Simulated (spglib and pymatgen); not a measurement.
Fe$_{2}$(SO$_{4}$)$_{3}$: trigonal, a = 8.2311 Å, b = 8.2311 Å, c = 22.3019 Å, α = 90.00°, β = 90.00°, γ = 120.00°.

Problem. Give the spacings of the planes (130) and (-1 2 3) and the angle between them.

Solution. d(130) = 1.977 Å, d(-1 2 3) = 3.601 Å, angle between normals 50.9°; both lie in the zone [9 -3 5].

Problem. Give the spacings of the planes (-1 2 1) and (3 -2 1) and the angle between them.

Solution. d(-1 2 1) = 4.047 Å, d(3 -2 1) = 2.675 Å, angle between normals 128.1°; both lie in the zone [1 1 -1].

Problem. Compute d for (2 0 -1) and (013) and their interplanar angle.

Solution. d(2 0 -1) = 3.520 Å, d(013) = 5.145 Å, angle between normals 75.7°; both lie in the zone [1 -6 2].

The structure is the DFT-relaxed one (GGA, GGA+U or r2SCAN) of Materials Project entry mp-540767. Analysis: spglib and pymatgen, 0.01 Å.
